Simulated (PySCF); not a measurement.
Gas-phase reaction: 2 GaCl₂ + H₂ ⇌ 2 GaH + 4 Cl

Computed with PySCF and rigid-rotor harmonic-oscillator thermochemistry at 1 bar. † marks an energy on the PBE0/def2-TZVP geometry and frequencies; other levels use their own. MP2 and CCSD(T) freeze the core. 6-31G* has spherical d functions here. Open shells (unrestricted): GaCl₂ (multiplicity 2), Cl (multiplicity 2, electronic degeneracy 6); the rest are closed-shell singlets. Spin-orbit splitting is ignored; it lowers the true energy and changes the entropy of Cl. B3LYP is the form with VWN-RPA correlation. Ga: all electrons, no relativistic terms. GaCl₂, GaH: computed as isolated molecules; such fragments, hydroxides, amides, oligomers or adducts are transient or little studied in the gas. MP2 isn't extrapolated to the basis-set limit; its ΔH°(298 K) is 1214.3 kJ in def2-SVP and 1297.7 kJ in def2-TZVPP. CCSD(T) isn't extrapolated to the basis-set limit; its ΔH°(298 K) is 1128.2 kJ in def2-SVP and 1197.4 kJ in def2-TZVPP. The harmonic model lacks anharmonicity and excited electronic states, which grow with temperature; levels with a mode under 35 cm⁻¹ are left out. Soft modes under 120 cm⁻¹ make the harmonic entropy rough for GaCl₂.

```json
[
 {"level": "B3LYP/6-31G*", "ΔE electronic, kJ": "1152", "ΔH°(298 K), kJ": "1140", "ΔS°(298 K), J/K": "333", "ΔG°(1800 K), kJ": "532"},
 {"level": "B3LYP/def2-TZVP†", "ΔE electronic, kJ": "1181", "ΔH°(298 K), kJ": "1169", "ΔS°(298 K), J/K": "337", "ΔG°(1800 K), kJ": "555"},
 {"level": "BLYP/def2-TZVP†", "ΔE electronic, kJ": "1171", "ΔH°(298 K), kJ": "1159", "ΔS°(298 K), J/K": "337", "ΔG°(1800 K), kJ": "544"},
 {"level": "CCSD(T)/def2-SVP†", "ΔE electronic, kJ": "1140", "ΔH°(298 K), kJ": "1128", "ΔS°(298 K), J/K": "337", "ΔG°(1800 K), kJ": "514"},
 {"level": "MP2/def2-SVP†", "ΔE electronic, kJ": "1226", "ΔH°(298 K), kJ": "1214", "ΔS°(298 K), J/K": "337", "ΔG°(1800 K), kJ": "600"},
 {"level": "MP2/def2-TZVPP†", "ΔE electronic, kJ": "1309", "ΔH°(298 K), kJ": "1298", "ΔS°(298 K), J/K": "337", "ΔG°(1800 K), kJ": "683"},
 {"level": "PBE/def2-SVP", "ΔE electronic, kJ": "1281", "ΔH°(298 K), kJ": "1270", "ΔS°(298 K), J/K": "334", "ΔG°(1800 K), kJ": "661"},
 {"level": "PBE0/def2-QZVP†", "ΔE electronic, kJ": "1258", "ΔH°(298 K), kJ": "1247", "ΔS°(298 K), J/K": "337", "ΔG°(1800 K), kJ": "632"},
 {"level": "r2SCAN/def2-TZVP†", "ΔE electronic, kJ": "1311", "ΔH°(298 K), kJ": "1299", "ΔS°(298 K), J/K": "337", "ΔG°(1800 K), kJ": "685"},
 {"level": "ωB97M-V/def2-TZVP†", "ΔE electronic, kJ": "1246", "ΔH°(298 K), kJ": "1235", "ΔS°(298 K), J/K": "337", "ΔG°(1800 K), kJ": "620"},
 {"level": "ωB97X-V/def2-TZVP†", "ΔE electronic, kJ": "1247", "ΔH°(298 K), kJ": "1235", "ΔS°(298 K), J/K": "337", "ΔG°(1800 K), kJ": "620"}
]
```
ΔH° is lowest at CCSD(T)/def2-SVP† and highest at r2SCAN/def2-TZVP†. No reference value is set beside these.
